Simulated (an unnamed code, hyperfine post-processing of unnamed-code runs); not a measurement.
# From spin density to shift: 19F in CuSnF6

A spin-polarised calculation (DFT, r2SCAN, plane-wave PAW, default files (PAW set soft_2), collinear spin, scalar-relativistic; the unnamed code) with all Cu moments parallel (S = 0.5 each) puts a spin density ρ↑ − ρ↓ of 0.4168 e/Å³, counted along the moments, at one F nucleus (bonded to 1 Cu at 1.93 Å). Take g = 2, spin-only moments and Θ = 0 K (a pure Curie law); γ/2π of 19F is 40.0776 MHz/T.

**Task.** Find the contact field, the hyperfine constant and the contact shift at 340 K and 270 K, supposing that the crystal is a paramagnet with these local moments at both.

1. A spin density ρ_s carries a moment density μB ρ_s, and the contact field is B_c = (2μ₀/3) μB ρ_s. For 1 e/Å³ that is 7.769 T, so B_c = 3.238 T.

2. With H = A S·I summed over the ions, A = γB_c/(2πS) = 40.0776 × 3.238 / 0.5 = 260 MHz.

3. In a field B0 the paramagnet reaches only a fraction of saturation, M/M_sat = g μB (S + 1) B0 / [3 k_B (T − Θ)]. At 340 K this is 1.9756e-03 per tesla, or 1.86 % at 9.4 T.

4. The shift is that fraction of B_c over B0, so B0 drops out: δ = 3.238 × 1.9756e-03 × 10⁶ = 6400 ppm at 340 K.

5. At 270 K it scales by (340 − Θ)/(270 − Θ) = 1.259, to 8060 ppm.

6. The sign says that the spin at the nucleus is parallel to the Cu moments. Over this level and the 2 others of the session's ladder with the same moment and an open gap (any hybrids aside), the field runs from 2.78 to 3.24 T. The flip reverses only 2 of the 4 nearest couplings; if all are alike and farther ones are small, Θ would be near 16 K, and at 340 K every shift would be 1.05 times the value at Θ = 0. Orbital and pseudocontact parts are not included.

Measured cost of this study's runs, whether or not they are used above (unnamed code, CuSnF6, 16 atoms, k-mesh 3×6×5), all on 4 threads of Arm Neoverse V1, shared host:

| run | level | cutoff | runs | wall time |
| --- | --- | --- | --- | --- |
| relaxation of atoms and fields at the nuclei | r2SCAN, spin-polarised | 500 eV | 1 | 5.3 min |
| SCF and fields at the nuclei | r2SCAN, spin-polarised | 500 eV | 2 | 2 to 2.3 min each |
| SCF and fields at the nuclei | LDA+U, spin-polarised | 420 eV | 1 | 71 s |
| SCF and fields at the nuclei | r2SCAN+U, spin-polarised | 500 eV | 1 | 2.5 min |
| SCF and fields at the nuclei (altered settings) | r2SCAN, spin-polarised | 500 eV | 2 | 2 to 2.2 min each |

[Hosts, paths, dates, database ids (printed as entryN), source tags and the programs' standing remarks are cut or masked in the printed files.]
